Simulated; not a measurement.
Space group F-43m (No. 216); a = b = c = 4.312 Å, α = β = γ = 90.00°

```json
[
 {"atom": "F", "site": "4c", "symmetry": "-43m", "x": "0.2500", "y": "0.2500", "z": "0.2500"},
 {"atom": "Li", "site": "4a", "symmetry": "-43m", "x": "0.0000", "y": "0.0000", "z": "0.0000"}
]
```

List all atoms of the conventional cell.

8 atoms, in fractional coordinates:

| atom | x | y | z |
|---|---|---|---|
| F | 0.2500 | 0.2500 | 0.2500 |
| F | 0.2500 | 0.7500 | 0.7500 |
| F | 0.7500 | 0.2500 | 0.7500 |
| F | 0.7500 | 0.7500 | 0.2500 |
| Li | 0.0000 | 0.0000 | 0.0000 |
| Li | 0.0000 | 0.5000 | 0.5000 |
| Li | 0.5000 | 0.0000 | 0.5000 |
| Li | 0.5000 | 0.5000 | 0.0000 |

Relaxed structure: PBEsol, not spin-polarised, no dispersion term. The cell is a decorated prototype, which may or may not be a known phase. By spglib and pymatgen, symprec 0.01 Å.
